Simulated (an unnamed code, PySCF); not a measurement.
Species: AlF, charge 0, multiplicity 3. This is an excited triplet: at this geometry the singlet lies 3.28 eV lower at CCSD(T)/CBS(aug-cc-pV(T+d)Z,aug-cc-pV(Q+d)Z). 
Coordinates optimised at B3LYP-D3(BJ)/def2-TZVP (unnamed code):
```
Al
F 1 1.6659
```
Charge 0, spin multiplicity 3.

Dipole moments at this geometry, in debye (magnitudes).

```json
[
 {"level": "B3LYP/def2-TZVPD", "program": "unnamed code", "dipole (D)": "1.85"},
 {"level": "PW6B95/def2-TZVPD", "program": "PySCF", "dipole (D)": "1.88"},
 {"level": "LC-wPBE/def2-TZVPD", "program": "unnamed code", "dipole (D)": "1.84"},
 {"level": "wB97M-V/def2-TZVPD", "program": "unnamed code", "dipole (D)": "1.84"},
 {"level": "wB97X-V/def2-TZVPD", "program": "unnamed code", "dipole (D)": "___"},
 {"level": "CCSD(T)/aug-cc-pV(D+d)Z", "program": "unnamed code", "dipole (D)": "___"}
]
```

### Question
Fill in the missing entries.

### Answer

- wB97X-V/def2-TZVPD, dipole (D): 1.81
- CCSD(T)/aug-cc-pV(D+d)Z, dipole (D): 1.81
